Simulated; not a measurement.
Defect: S vacancy in Rb2Zn3S4 (Ibam), charge state +2. Computed with PBE, PAW (plane waves to 420 eV).

72-site cell at the relaxed PBE lattice, the Γ point alone, smearing 0.01 eV, spin-restricted, no finite-size correction. Energies are static. The charge state is imposed; whether it is stable for some Fermi level was not computed. Forms of the defect that were not tried may lie lower.

One image of a converged migration path:

```
CELL_PARAMETERS angstrom
     11.65493     0.00000     0.00000
      0.00000    11.24525     0.00000
      0.00000     0.00000    13.69249
ATOMIC_POSITIONS crystal
  Rb 0.13544 0.62557 0.00133
  Rb 0.63102 0.62620 0.00979
  Rb 0.36536 0.38006 0.00328
  Rb 0.86208 0.38361 0.00760
  Rb 0.38361 0.88049 0.01326
  Rb 0.88283 0.87177 0.99952
  Rb 0.11322 0.11165 0.01129
  Rb 0.62137 0.11691 0.01736
  Zn 0.00083 0.50000 0.24601
  Zn 0.49982 0.49984 0.25377
  Zn 0.02613 0.50390 0.73419
  Zn 0.50407 0.52094 0.77463
  Zn 0.25014 0.72353 0.24920
  Zn 0.75055 0.72301 0.25027
  Zn 0.23825 0.24137 0.75707
  Zn 0.75133 0.28519 0.74860
  Zn 0.25038 0.27860 0.25023
  Zn 0.75051 0.27548 0.24965
  Zn 0.25044 0.72639 0.74669
  Zn 0.75344 0.71706 0.74993
  S  0.90227 0.36202 0.65445
  S  0.11003 0.63131 0.34454
  S  0.61149 0.63341 0.34965
  S  0.11188 0.65686 0.63720
  S  0.60357 0.62590 0.65745
  S  0.38968 0.36647 0.35320
  S  0.89113 0.36775 0.34554
  S  0.39100 0.65372 0.85655
  S  0.90151 0.62186 0.83794
  S  0.11109 0.36622 0.14767
  S  0.60943 0.36765 0.15411
  S  0.21211 0.42937 0.77817
  S  0.59624 0.36050 0.84300
  S  0.39102 0.63118 0.15460
  S  0.88888 0.63335 0.15018
  Rb 0.38717 0.10983 0.48741
  Rb 0.87979 0.11718 0.48287
  Rb 0.11615 0.88137 0.48565
  Rb 0.61987 0.87320 0.49907
  Rb 0.13130 0.38035 0.49581
  Rb 0.64245 0.38328 0.49055
  Rb 0.36450 0.62989 0.49445
  Rb 0.87235 0.62524 0.49402
  Zn 0.25041 0.98189 0.74874
  Zn 0.75169 0.99974 0.74997
  Zn 0.25005 0.00134 0.24963
  Zn 0.75059 0.99871 0.24991
  Zn 0.98646 0.19389 0.72483
  Zn 0.51346 0.18937 0.77181
  Zn 0.99987 0.77433 0.24809
  Zn 0.50091 0.77441 0.25137
  Zn 0.99906 0.77947 0.74528
  Zn 0.50375 0.78541 0.75289
  Zn 0.00086 0.22618 0.24797
  Zn 0.49989 0.22616 0.25186
  S  0.14037 0.86712 0.15262
  S  0.63996 0.86589 0.15337
  S  0.35772 0.11963 0.84898
  S  0.86222 0.14071 0.84539
  S  0.36052 0.13622 0.15330
  S  0.86061 0.13291 0.15204
  S  0.13586 0.86532 0.84877
  S  0.64810 0.86624 0.84895
  S  0.14022 0.13609 0.34661
  S  0.64022 0.13298 0.34764
  S  0.36828 0.86753 0.64913
  S  0.85428 0.86700 0.65067
  S  0.36019 0.86716 0.34633
  S  0.86087 0.86567 0.34642
  S  0.14319 0.11883 0.64804
  S  0.63851 0.14012 0.65332
```
Cell charge +2.

Question: Which atoms (counted from 1) feel the largest forces?

Answer: 
```tsv
atom	element	Fx	Fy	Fz (eV/Å)
32	S	-0.35	0.01	0.30
12	Zn	0.24	0.09	0.03
15	Zn	-0.11	-0.02	0.07
11	Zn	0.03	-0.07	0.05
25	S	0.06	0.04	-0.05
```
